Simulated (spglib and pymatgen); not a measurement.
## K(Zr3Te4)4 in P-1

Space group P-1 (No. 2); a = 7.9751 Å, b = 11.1283 Å, c = 11.8209 Å, α = 118.05°, β = 109.70°, γ = 90.01°

| atom | site | symmetry | x | y | z |
|---|---|---|---|---|---|
| K | 1d | -1 | 0.5000 | 0.0000 | 0.0000 |
| Zr | 2i | 1 | 0.1226 | 0.3648 | 0.4919 |
| Zr | 2i | 1 | 0.6201 | 0.3658 | 0.4923 |
| Zr | 2i | 1 | 0.6883 | 0.4922 | 0.1260 |
| Zr | 2i | 1 | 0.1875 | 0.4923 | 0.1272 |
| Zr | 2i | 1 | 0.1913 | 0.1265 | 0.6344 |
| Zr | 2i | 1 | 0.6944 | 0.1276 | 0.6354 |
| Te | 2i | 1 | 0.2703 | 0.3449 | 0.2916 |
| Te | 2i | 1 | 0.7720 | 0.3459 | 0.2928 |
| Te | 2i | 1 | 0.1511 | 0.7081 | 0.0530 |
| Te | 2i | 1 | 0.6523 | 0.7079 | 0.0527 |
| Te | 2i | 1 | 0.5469 | 0.0529 | 0.3458 |
| Te | 2i | 1 | 0.0475 | 0.0530 | 0.3449 |
| Te | 2i | 1 | 0.0411 | 0.6663 | 0.3337 |
| Te | 2i | 1 | 0.4588 | 0.3331 | 0.6672 |

Q: Do the factor-group analysis of the Γ-point phonons.

A: Point group -1, 29 atoms in the primitive cell, 87 modes. Γ = 42Ag + 45Au. Acoustic: 3Au. IR active: 42Au. Raman active: 42Ag. Silent: none. (Labels as in phonopy's character tables, standard setting.)

Q: State what symmetry allows for the dielectric, piezoelectric and elastic tensors.

A: 
```
Quantity                                                                                                                                             Value
------------------------  --------------------------------------------------------------------------------------------------------------------------------
Point group                                                                                                                                             -1
Centre of inversion                                                                                                                                    yes
Chiral (Sohncke) group                                                                                                                                  no
Spontaneous polarisation                                                                                                                         forbidden
Dielectric tensor                                                                                     6 independent; non-zero ε11, ε22, ε33, ε23, ε13, ε12
Piezoelectric tensor                                                                                                                              all zero
Elastic tensor            21 independent; non-zero C11, C12, C13, C14, C15, C16, C22, C23, C24, C25, C26, C33, C34, C35, C36, C44, C45, C46, C55, C56, C66
```

(Cartesian frame: a along x, b in the xy plane; Voigt indices.)

The structure is the DFT-relaxed one (GGA, GGA+U or r2SCAN) of Materials Project entry mp-1224116. By spglib and pymatgen, symprec 0.01 Å.
